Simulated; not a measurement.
Input and output of a self-consistent single point for Fe3Ag (I4/mmm, 4 atoms in the cell) (unnamed code).

Level of theory: PBE (plane waves, PAW; the unnamed code).

```
CELL_PARAMETERS angstrom
     -1.77138     1.77138     3.94565
      1.77138    -1.77138     3.94565
      1.77138     1.77138    -3.94565
ATOMIC_POSITIONS crystal
  Fe 0.50000 0.50000 0.00000
  Fe 0.75000 0.25000 0.50000
  Fe 0.25000 0.75000 0.50000
  Ag 0.00000 0.00000 0.00000
```
Moments meant for the start (each program seeds them in its own way; μB, in the order of the atoms Fe Fe Fe Ag): 4.0 4.0 4.0 0.0.

Reference input (self-consistent single point, DFT, PBE, plane waves, default PAW files): basis.ecutwfc = 420 eV; kpoints.mp_grid.grid = 9 9 9; hamiltonian.xc = pbe; hamiltonian.pseudopotentials = {kind: paw} (the program's default PAW files); magnetization.spin_polarized = true; scf.occupations.method = cold; scf.occupations.width = 0.05 eV. This run's input differs from it in these lines:

Input for the unnamed code:
```diff
@@ -11,3 +11,3 @@
 basis:
-  ecutwfc: 420.0
+  ecutwfc: 380.0
 kpoints:
```

Output (repeated stretches shortened):

```
SCF iter   1: F=—  HF=-21031.154359 eV  |F-HF|=—  |Δ(HF+E_count)|=         —  Δρ=1.23e-1 (↑1.23e-1 ↓1.15e-1)  dr2=1.18e1  dr2_m=4.39e0  M=8.069 μB ∫|m|=8.298 μB  β_m=0.30  ethr=3.10e-3  ⟨swp⟩=6.6  Hψ=24701  notcnv=0  defer=13
Mixer restart at iter 1: flushing history
all-band conjugate gradients solve this SCF's bands
preconditioner: auto → Kerker (q_TF=auto, 2.869 Å⁻¹)
   [... lines left out ...]
SCF iter  15: F=—  HF=-21030.356971 eV  |F-HF|=—  |Δ(HF+E_count)|=   3.66e-8  S|Δr|=    0.00e0  Δρ=1.17e-5 (↑3.63e-6 ↓1.17e-5)  dr2=1.07e-7  dr2_m=1.46e-8  M=7.681 μB ∫|m|=8.195 μB  β_m=0.62  ethr=1.57e-9  ⟨swp⟩=1.0  Hψ=6407  notcnv=0  defer=793
SCF iter  16: F=-21030.356971 eV  HF=-21030.356971 eV  |F-HF|=1.14e-9  |Δ(HF+E_count)|=   3.09e-9  S|Δr|=    0.00e0  Δρ=1.89e-6 (↑1.09e-6 ↓1.89e-6)  dr2=2.35e-9  dr2_m=3.33e-10  M=7.681 μB ∫|m|=8.195 μB  ethr=1.49e-10  ⟨swp⟩=8.6  Hψ=26525  notcnv=0
SCF 1 converged in 16 iterations: F = -21030.356971 eV  dr2 = 2.35e-9
Stability not checked (fill_not_monotonic)
Magnetization: 7.6812 μB (37.3406 up, 29.6594 down)
Absolute magnetization: 8.1956 μB (∫|ρ↑−ρ↓|, with the PAW one-centre terms)
Spin contamination: 0.1868 ħ² per cell (⟨S²⟩ above its minimum at these occupations)
Per-site moments (μB) at R_I (Å): [(2.571045966270685, 1.0333571349349424), (2.579817924050833, 1.0333571349349424), (2.5798179240508334, 1.0333571349349424), (0.10192727594946961, 1.0333571349349424)]
Free energy (F): -21030.356971 eV
Internal energy: -21030.357508 eV  (E = F + TS)
E sigma→0 (E₀):  -21030.357150 eV
   [... lines left out ...]
Fermi energy:    19.188771 eV
   [... lines left out ...]
  atom   1  Fe    -0.00000000     0.00000000     0.00000000
   [... zero for the other atoms too ...]
--- Stress (GPa, compression-positive) ---
       18.620941       0.000000       0.000000
        0.000000      18.620941      -0.000000
        0.000000       0.000000       6.946540
  P = ⅓ Tr σ = 14.7295 GPa (147.295 kbar)
  The stress holds the Pulay correction. Without it, at fixed plane waves, as pw.x and ABINIT print it: P = 13.9957 GPa
```

The run converged in 16 iterations. Against the reference run the free energy goes up by 3.1 meV/atom, the pressure moves little (14.70 to 14.73 GPa) and the size of the net moment stays at 1.92 μB/atom.

The starting cell was generated: these elements placed on a structure prototype, without a prior relaxation; it need not be a known phase or ordering of this composition. Its lattice was rescaled by a random factor within 2.5 % of one. The magnetic order is the one reached from the typed start; others were not searched systematically. The unnamed code's pressure includes its estimate of the finite-basis (Pulay) stress. Without the estimate this run gives 14.00 GPa. The cutoff lies below the one recommended for these files.
